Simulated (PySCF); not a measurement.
Gas-phase reaction: PO + O ⇌ PO2

Energies from PySCF, thermal terms from the rigid-rotor harmonic-oscillator model, ideal gas at 1 bar. The comparison is the NASA 1993 polynomial table, which mixes measured and estimated data. After a fit of one offset per element over all species, the range-separated, M06-2X, PBE0/def2-QZVP and CCSD(T)/def2-TZVPP enthalpies, where run, lie to one side of the table for PO2 (+39 kJ/mol): a fault of the table's entry, another state or a shared error of the levels is possible; this was not checked at source. † marks an energy on the PBE0/def2-TZVP geometry and frequencies. Open shells (unrestricted): PO (multiplicity 2), O (multiplicity 3), PO2 (multiplicity 2). Spin-orbit splitting is ignored; it lowers the true energy and changes the entropy of PO, O. The table's entry may be an old estimate for PO, PO2 (not checked at source).

```csv
level,"ΔH°(298 K), kJ"
table,-534.1
BLYP/def2-TZVP†,?
HF/def2-TZVP†,-250.2
M06-2X/def2-TZVP†,-500.7
PBE0/def2-QZVP†,?
PBE0/def2-SVP†,-464.3
r2SCAN/def2-TZVP†,?
```

### Question
Complete the blanks.

### Answer

- BLYP/def2-TZVP†, ΔH°(298 K), kJ: -524.7
- PBE0/def2-QZVP†, ΔH°(298 K), kJ: -507.0
- r2SCAN/def2-TZVP†, ΔH°(298 K), kJ: -534.1
